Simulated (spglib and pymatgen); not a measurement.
Space group Ibam (No. 72); a = 5.319 Å, b = 11.645 Å, c = 13.697 Å, α = 90.00°, β = 90.00°, γ = 90.00°

```csv
atom,site,symmetry,x,y,z
Tl,8j,..m,0.2367,0.1204,0.0000
Cu,8g,.2.,0.0000,0.2262,0.2500
Sn,4b,222,0.0000,0.5000,0.2500
S,16k,1,0.2323,0.3685,0.1448
```

Task: Do the factor-group analysis of the Γ-point phonons.

Result: Point group mmm, 18 atoms in the primitive cell, 54 modes. Γ = 6Ag + 8B1g + 6B2g + 7B3g + 5Au + 7B1u + 7B2u + 8B3u. Acoustic: B1u + B2u + B3u. IR active: 6B1u + 6B2u + 7B3u. Raman active: 6Ag + 8B1g + 6B2g + 7B3g. Silent: 5Au. (Labels as in phonopy's character tables, standard setting.)

Structure: Materials Project mp-18240, relaxed with DFT. By spglib and pymatgen, symprec 0.01 Å.
